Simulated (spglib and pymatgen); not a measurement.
Space group P2₁/c (No. 14); a = 9.0369 Å, b = 6.8549 Å, c = 6.6756 Å, α = 90.00°, β = 105.95°, γ = 90.00°

```csv
atom,site,symmetry,x,y,z
Y,4e,1,0.8756,0.3614,0.0602
Y,4e,1,0.5263,0.3746,0.2329
Si,4e,1,0.2002,0.4113,0.4731
O,4e,1,0.3862,0.6186,0.0608
O,4e,1,0.3844,0.1352,0.0071
O,4e,1,0.2084,0.9290,0.1609
O,4e,1,0.1046,0.2173,0.4807
O,4e,1,0.1244,0.5493,0.2737
```

Primitive lattice vectors (Å):
```
 9.0369   0.0000   0.0000
 0.0000   6.8549   0.0000
-1.8339   0.0000   6.4188
```

Compute the reciprocal basis b1, b2, b3 (a_i·b_j = 2π δ_ij).

rows in 1/Å:
```
0.6953  0.0000  0.1987
0.0000  0.9166  0.0000
0.0000  0.0000  0.9789
```

Zone volume 0.6238 Å⁻³.

Reduce the Γ-centred 3×4×4 Monkhorst–Pack mesh by symmetry and time reversal: how many points are left?

21 of 48.

Coordinates from mp-554420 of the Materials Project (computed, not measured). Analysis: spglib and pymatgen, 0.01 Å.
